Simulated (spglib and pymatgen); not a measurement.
**Ce(BRh)4 in P4₂/nmc**

Space group P4₂/nmc, origin choice 1 (No. 137); a = b = 5.3517 Å, c = 7.5075 Å, α = β = γ = 90.00°

```csv
atom,site,symmetry,x,y,z
Ce,2a,-4m2,0.0000,0.0000,0.0000
B,8g,.m.,0.3327,0.0000,0.3488
Rh,8g,.m.,0.0000,0.2511,0.3551
```

Task: What layers does a cut along (100) meet, and what is the surface unit cell?

Result: Surface mesh 5.352 Å × 7.507 Å, angle 90.0°, area 40.18 Å². The stacking repeats (up to a lateral shift) every 5.352 Å. Layers (atoms within 0.1 Å grouped), per mesh:

```csv
layer,height (Å),atoms,gap to next (Å)
1,0.00,B,0.44
2,0.44,Rh2,0.44
3,0.88,B,0.90
4,1.78,B2 Ce Rh2,0.90
5,2.68,B,0.44
6,3.12,Rh2,0.44
7,3.56,B,0.90
8,4.46,B2 Ce Rh2,0.90
```

Coordinates from mp-1106048 of the Materials Project (computed, not measured). Worked out with spglib and pymatgen to 0.01 Å.
